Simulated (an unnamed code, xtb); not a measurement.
One start relaxed at several levels (xtb for GFN2-xTB, else the unnamed code in def2-SVP; the unnamed code runs restricted): Ga2(mu-Cl)2(Me)4 (intended: bonds 4 Cl–Ga, 4 C–Ga, 12 C–H), reference geometry (rough xTB geometry).

```xyz
20

Ga    -0.0982     1.2591    -1.1430
Ga     0.0704    -1.2557     1.1584
Cl    -1.5230     0.2875     0.4349
C      0.4636     3.0507    -0.3689
H      1.5510     3.0969    -0.2571
H      0.0158     3.2023     0.6177
H      0.1592     3.8836    -1.0068
C     -0.7145     0.5576    -2.9435
H      0.1164     0.5223    -3.6542
H     -1.4979     1.1842    -3.3778
H     -1.1121    -0.4568    -2.8389
Cl     1.4881    -0.2785    -0.4098
C      0.7077    -0.5659     2.9546
H      1.6613    -1.0194     3.2377
H     -0.0111    -0.7842     3.7494
H      0.8483     0.5179     2.9120
C     -0.4569    -3.0425     0.3544
H      0.4257    -3.5747    -0.0119
H     -1.1388    -2.8973    -0.4894
H     -0.9550    -3.6871     1.0825
```
Charge 0, spin multiplicity 1.

PBE started from a stationary point reached with GFN2-xTB; PBE0 started from a stationary point reached with GFN2-xTB. Bonds are judged by distance (1.2 times the sum of covalent radii, 1.32 for bridging hydrogen, 1.5 where pieces are held stiffly; atoms across a flat four-ring of two O, N, S or halogen bridges, and doubly bridged s-block atoms, are not joined).

```tsv
level	first stationary point	lowering from it (kcal/mol)	final structure	point group	Cl–Ga bonds (Å)	C–Ga bonds (Å)	C–H bonds (Å)	lowest mode (cm⁻¹)	rough cost (core-s, shared machine)
GFN2-xTB	minimum	0.0	same bonds	D2h	2.329	2.028	1.093 to 1.094	36	-
PBE	very flat minimum (lowest mode 6i cm⁻¹; its symmetry is not resolved)	0.0	same bonds	D2h	2.424	1.971	1.107 to 1.109	6i	1000 (from a pre-relaxed start)
PBE0	very flat minimum (lowest mode 2i cm⁻¹; its symmetry is not resolved)	0.0	same bonds	D2h	…	…	…	2i	3000 (from a pre-relaxed start)
```

Problem. Estimate the withheld PBE0 entries.

Solution. 
- PBE0, Cl–Ga bonds (Å): 2.402
- PBE0, C–Ga bonds (Å): 1.956
- PBE0, C–H bonds (Å): 1.099 to 1.101
